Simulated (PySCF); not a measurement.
Gas-phase reaction: 3 GaH3 + 2 N2 = 3 GaNH2 + NH3

Method: PySCF energies plus ideal-gas RRHO corrections (1 bar). † marks an energy on the PBE0/def2-TZVP geometry and frequencies; other levels use their own. All species are closed-shell singlets. Ga: all electrons, no relativistic terms. GaH3, GaNH2: computed as isolated molecules; such fragments, hydroxides, amides, oligomers or adducts are transient or little studied in the gas.

PBE/def2-SVP gives ΔH°(298 K) = -198 kJ.

Q: What do PBE0/def2-TZVP, HF/def2-TZVP†, PBE/def2-TZVP† give?

A: PBE0/def2-TZVP: -208 kJ; HF/def2-TZVP†: -36 kJ; PBE/def2-TZVP†: -222 kJ. For scale, ΔH°(298 K) is -198 kJ at this level, -171 kJ at ωB97M-V/def2-TZVP†, and runs from -681 to 37 kJ over the 20 levels computed († marks an energy on the PBE0/def2-TZVP geometry).
